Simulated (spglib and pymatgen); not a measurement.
Space group C2/c (No. 15); a = 6.586 Å, b = 13.107 Å, c = 5.878 Å, α = 90.00°, β = 123.03°, γ = 90.00°

| atom | site | symmetry | x | y | z |
|---|---|---|---|---|---|
| Na | 4e | 2 | 0.0000 | 0.0558 | 0.7500 |
| Na | 4e | 2 | 0.0000 | 0.1802 | 0.2500 |
| Ho | 4e | 2 | 0.0000 | 0.4327 | 0.2500 |
| Ho | 4e | 2 | 0.0000 | 0.6931 | 0.2500 |
| O | 8f | 1 | 0.2299 | 0.3119 | 0.2107 |
| O | 8f | 1 | 0.2927 | 0.0633 | 0.2908 |

### Question
Decompose the zone-centre vibrations into irreducible representations and say which are IR or Raman active.

### Answer
Point group 2/m, 16 atoms in the primitive cell, 48 modes. Γ = 10Ag + 14Bg + 10Au + 14Bu. Acoustic: Au + 2Bu. IR active: 9Au + 12Bu. Raman active: 10Ag + 14Bg. Silent: none. (Labels as in phonopy's character tables, standard setting.)

Structure: Materials Project mp-755617, relaxed with DFT. Worked out with spglib and pymatgen to 0.01 Å.
